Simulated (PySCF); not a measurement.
Gas-phase reaction: TiCl4 + H2O2 ⇌ TiCl4.H2O + O

Method: PySCF energies (xtb for GFN2) plus ideal-gas RRHO corrections (1 bar). † marks an energy on the PBE0/def2-TZVP geometry and frequencies; other levels use their own. MP2 freezes the core. Open shells (unrestricted): O (multiplicity 3); the rest are closed-shell singlets. GFN2 has no spin-polarisation term. Spin-orbit splitting is ignored; it lowers the true energy and changes the entropy of O. Adducts (TiCl4.H2O) have no counterpoise correction, and HF, PBE, BLYP, B3LYP and PBE0 lack dispersion. TiCl4.H2O: computed as isolated molecules; such fragments, hydroxides, amides, oligomers or adducts are transient or little studied in the gas. MP2 isn't extrapolated to the basis-set limit. Warning, point group unlike the PBE0 one: H2O2 (GFN2-xTB).

PBE0/def2-QZVP† gives ΔH°(298 K) = 121 kJ.

What do PBE/def2-TZVP†, GFN2-xTB, MP2/def2-SVP† give?

PBE/def2-TZVP†: 168 kJ; GFN2-xTB: 458 kJ; MP2/def2-SVP†: 74 kJ. For scale, ΔH°(298 K) is 121 kJ at this level, 112 kJ at ωB97M-V/def2-TZVP†, and runs from -138 to 458 kJ over the 19 levels computed.
